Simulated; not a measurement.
Defect migration in hcp Co, ferromagnetic: Mn-vacancy pair (Mn on one host Co site, one Co site vacant), neutral cell. The step: the Mn atom itself jumps into the vacancy (Mn-vacancy distance between ideal sites 2.49 Å throughout); the atom moves 2.41 Å along (0.00, 0.97, 0.00) of the unit cell; the moving atom starts with neighbours 2 Co at 2.46, 3 Co at 2.48, Co at 2.49, 2 Co at 2.50, 2 Co at 2.52, Co at 2.55 Å and ends with 2 Co at 2.46, 3 Co at 2.48, Co at 2.49, 2 Co at 2.50, 2 Co at 2.52, Co at 2.55 Å. DFT values are from the program (plane-wave PAW, 420 eV unless said) in a cell of 36 host sites, spin-polarised, static, with no finite-size correction. The spin state grew from a typed start, and others were not tried. Forms of the defect that were not tried may lie lower. For the PBE band: the saddle point's order was not checked, and it lies on a symmetry element of the cell, where a band can be held.

```
Level                                                                      Forward barrier (eV)  Cost of the band or of the saddle's single point
-------------------------------------------------------------------------  --------------------  ------------------------------------------------
CHGNet universal potential (has no charge state), its own band                             0.50                                                 -
PBE, a 2×2×2 k-point mesh shifted by half a step along c, band relaxed                     0.85                           roughly 50 core-minutes
PBE, a 4×4×4 k-point mesh shifted by half a step along c, same geometries                  0.78                    around 24 core-minutes (rough)
```

The program is a first-principles code.
